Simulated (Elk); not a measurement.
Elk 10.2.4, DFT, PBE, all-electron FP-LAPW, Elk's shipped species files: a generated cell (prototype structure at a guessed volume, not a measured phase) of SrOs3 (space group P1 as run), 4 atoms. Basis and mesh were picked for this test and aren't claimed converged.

```yaml
cell: 4.44, 4.44, 4.44 Å; 90, 90, 90°
task: ground state
xctype: 20
swidth: 0.004 Hartree
k mesh (ngridk): 6×6×6
maxscl: 100
rgkmax: 7 (default)
empty states an atom (nempty): 4 (default)
epspot (Hartree): 1e-06 (default)
epsengy (Hartree): 0.0001 (default)
k-points after symmetry: 216
largest_matrix_size: 278
valence_states: 66
```

One run each.

All on 4 threads, 1 BLAS thread. Base settings, kept where nothing else is said: mixtype = 3 (default), mixsdb = 5 (default), broydpm = [0.4, 0.15] (default), tefvit = false (default) (beta0, autolinengy not set). The settings tried:
- broydpm = [0.4, 0.01]
- tefvit = true
- mixtype = 0, beta0 = 0.1
- mixtype = 1, beta0 = 0.05 (default)
- mixtype = 0, beta0 = 0.3
- the base settings
- mixsdb = 3
- autolinengy = true
- broydpm = [0.1, 0.15]
- mixsdb = 12
- broydpm = [0.7, 0.15]
- broydpm = [0.4, 0.5]
- mixtype = 1, beta0 = 0.01
- broydpm = [0.2, 0.15]
- mixsdb = 8
- broydpm = [0.05, 0.15]
- mixsdb = 2
- mixtype = 1, beta0 = 0.1
- mixsdb = 20

Question: Name the extremes by self-consistent loops: fewest, most, and any that don't converge.

Answer: Fewest self-consistent loops, with those close behind: mixsdb = 8 (19); mixsdb = 12 (19); mixsdb = 20 (19); the base settings (21); broydpm = [0.7, 0.15] (21); broydpm = [0.4, 0.01] (21). Most among those that reach the base run's result: mixtype = 1, beta0 = 0.01 (88). No convergence: mixtype = 1, beta0 = 0.1 (without self-consistency in 100 loops); mixtype = 0, beta0 = 0.1 (without self-consistency in 100 loops); mixtype = 0, beta0 = 0.3 (without self-consistency in 100 loops); broydpm = [0.4, 0.5] (without self-consistency in 100 loops); tefvit = true (without self-consistency in 100 loops).

| setting | self-consistent loops | end |
|---|---|---|
| mixsdb = 8 | 19 | converged |
| mixsdb = 12 | 19 | converged |
| mixsdb = 20 | 19 | converged |
| the base settings | 21 | converged |
| broydpm = [0.7, 0.15] | 21 | converged |
| broydpm = [0.4, 0.01] | 21 | converged |
| mixsdb = 3 | 25 | converged |
| broydpm = [0.2, 0.15] | 25 | converged |
| autolinengy = true | 25 | converged |
| broydpm = [0.1, 0.15] | 30 | converged |
| broydpm = [0.05, 0.15] | 38 | converged |
| mixsdb = 2 | 45 | converged |
| mixtype = 1, beta0 = 0.05 (default) | 76 | converged |
| mixtype = 1, beta0 = 0.01 | 88 | converged |
| mixtype = 1, beta0 = 0.1 | 100 | not converged |
| mixtype = 0, beta0 = 0.1 | 100 | not converged |
| mixtype = 0, beta0 = 0.3 | 100 | not converged |
| broydpm = [0.4, 0.5] | 100 | not converged |
| tefvit = true | 100 | not converged |

An iteration's cost differs between solvers, so these counts don't give the time.
